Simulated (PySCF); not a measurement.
Gas-phase reaction: Ga₂F₆ + 4 H₂ = 2 GaH + 6 HF

Computed with PySCF and rigid-rotor harmonic-oscillator thermochemistry at 1 bar. † marks an energy on the PBE0/def2-TZVP geometry and frequencies. MP2 and CCSD(T) freeze the core. All species are closed-shell singlets. Ga: all electrons, no relativistic terms. Ga₂F₆, GaH: computed as isolated molecules; such fragments, hydroxides, amides, oligomers or adducts are transient or little studied in the gas. MP2 isn't extrapolated to the basis-set limit. CCSD(T) isn't extrapolated to the basis-set limit.

```
level               ΔH°(298 K), kJ
------------------  --------------
BLYP/def2-TZVP†                714
CCSD(T)/def2-SVP†                …
MP2/def2-SVP†                    …
ωB97M-V/def2-TZVP†             781
ωB97X-V/def2-TZVP†             831
```

Q: Fill in the missing entries.

A: 
- CCSD(T)/def2-SVP†, ΔH°(298 K), kJ: 870
- MP2/def2-SVP†, ΔH°(298 K), kJ: 936
